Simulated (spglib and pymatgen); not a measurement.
```cif
data_Bi4O16Ta4
_chemical_formula_sum 'Ta4 Bi4 O16'
_space_group_name_H-M_alt 'Pnna'
_space_group_IT_number 52
_space_group_name_Hall '-P 2a 2bc'
_cell_length_a 5.66235
_cell_length_b 11.79261
_cell_length_c 4.97981
_cell_angle_alpha 90.000
_cell_angle_beta 90.000
_cell_angle_gamma 90.000
loop_
_atom_site_label
_atom_site_type_symbol
_atom_site_symmetry_multiplicity
_atom_site_Wyckoff_symbol
_atom_site_fract_x
_atom_site_fract_y
_atom_site_fract_z
_atom_site_occupancy
Ta1 Ta 4 d 0.36596 0.25000 0.25000 1
Bi1 Bi 4 c 0.25000 0.00000 0.72384 1
O1 O 8 e 0.08357 0.59784 0.08722 1
O2 O 8 e 0.64495 0.19482 0.00660 1
```

Problem. Describe the stacking of atomic layers parallel to (010) and the surface mesh of an ideal cut.

Solution. Surface mesh 4.980 Å × 5.662 Å, angle 90.0°, area 28.20 Å². The stacking repeats (up to a lateral shift) every 11.793 Å. Layers (atoms within 0.1 Å grouped), per mesh:

```json
[
 {"layer": "1", "height (Å)": "0.00", "atoms": "O2", "formal charge": "-4", "gap to next (Å)": "1.14"},
 {"layer": "2", "height (Å)": "1.14", "atoms": "O2", "formal charge": "-4", "gap to next (Å)": "0.65"},
 {"layer": "3", "height (Å)": "1.79", "atoms": "Ta2", "formal charge": "+10", "gap to next (Å)": "0.65"},
 {"layer": "4", "height (Å)": "2.45", "atoms": "O2", "formal charge": "-4", "gap to next (Å)": "1.14"},
 {"layer": "5", "height (Å)": "3.59", "atoms": "O2", "formal charge": "-4", "gap to next (Å)": "1.15"},
 {"layer": "6", "height (Å)": "4.74", "atoms": "Bi2", "formal charge": "+6", "gap to next (Å)": "1.15"},
 {"layer": "7", "height (Å)": "5.90", "atoms": "O2", "formal charge": "-4", "gap to next (Å)": "1.14"},
 {"layer": "8", "height (Å)": "7.04", "atoms": "O2", "formal charge": "-4", "gap to next (Å)": "0.65"},
 {"layer": "9", "height (Å)": "7.69", "atoms": "Ta2", "formal charge": "+10", "gap to next (Å)": "0.65"},
 {"layer": "10", "height (Å)": "8.34", "atoms": "O2", "formal charge": "-4", "gap to next (Å)": "1.14"},
 {"layer": "11", "height (Å)": "9.49", "atoms": "O2", "formal charge": "-4", "gap to next (Å)": "1.15"},
 {"layer": "12", "height (Å)": "10.64", "atoms": "Bi2", "formal charge": "+6", "gap to next (Å)": "1.15"}
]
```

With formal charges Ta +5, Bi +3, O -2: every repeat unit of whole layers carries a dipole, Tasker type III (polar); the ideal cut needs charge compensation.

The structure is the DFT-relaxed one (GGA, GGA+U or r2SCAN) of Materials Project entry mp-30900. Worked out with spglib and pymatgen to 0.01 Å.
